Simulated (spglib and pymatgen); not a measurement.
```
CELL_PARAMETERS angstrom
      6.84992     0.00000     0.00000
      0.00000     6.70334     0.00000
      0.00000     0.00000     7.76654
ATOMIC_POSITIONS crystal
  K  0.80124 0.75000 0.50000
  K  0.19876 0.25000 0.50000
  K  0.19876 0.25000 0.00000
  K  0.80124 0.75000 0.00000
  C  0.23169 0.71278 0.75000
  C  0.76831 0.28722 0.25000
  C  0.23169 0.78722 0.25000
  C  0.76831 0.21278 0.75000
  S  0.39518 0.88967 0.75000
  S  0.60482 0.11033 0.25000
  S  0.39518 0.61033 0.25000
  S  0.60482 0.38967 0.75000
  N  0.88829 0.08376 0.75000
  N  0.11171 0.91624 0.25000
  N  0.88829 0.41624 0.25000
  N  0.11171 0.58376 0.75000
```

Problem. Find the space group, the conventional cell and the occupied Wyckoff positions.

Solution. Orthorhombic, point group mmm, Pearson symbol oP16; the primitive cell holds 16 atoms. Sites, in one of the equivalent choices of origin:

Space group Pbcm (No. 57); a = 6.8499 Å, b = 6.7033 Å, c = 7.7665 Å, α = β = γ = 90.00°

```csv
atom,site,symmetry,x,y,z
K,4c,2..,0.1988,0.2500,0.0000
C,4d,..m,0.2317,0.7872,0.2500
S,4d,..m,0.6048,0.1103,0.2500
N,4d,..m,0.1117,0.9162,0.2500
```

Structure: Materials Project mp-6511, relaxed with DFT. Worked out with spglib and pymatgen to 0.01 Å.
